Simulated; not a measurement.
System: sum formula GeHBrF, charge -1, multiplicity 1. It need not be the lowest isomer of its formula. Whether it binds its extra electron was not tested at this geometry. 
Geometry from a B3LYP-D3(BJ)/def2-TZVP optimisation:
```xyz
4

Ge    -1.0762    -0.3339     0.2825
F     -1.6531     1.3640    -0.1172
Br     1.4472    -0.0199    -0.1931
H     -1.3332    -0.8978    -1.2273
```
Charge -1, spin multiplicity 1.

Basis-set convergence of Hartree-Fock and CCSD correlation energies (hartree) with the program. Correlated levels leave the core frozen unless marked. Spin-orbit coupling is left out. Frozen are the shells of the preceding noble gas and the d and f shells that filled before the atom's block. Non-relativistic.

```json
[
 {"basis": "aug-cc-pVDZ", "functions": "104", "E(HF)": "-4747.88389", "E(corr, CCSD)": "-0.45928"},
 {"basis": "aug-cc-pVTZ", "functions": "187", "E(HF)": "(withheld)", "E(corr, CCSD)": "(withheld)"}
]
```

Question: Fill in the missing entries.

Answer: 
- aug-cc-pVTZ, E(HF): -4748.05392
- aug-cc-pVTZ, E(corr, CCSD): -0.57450
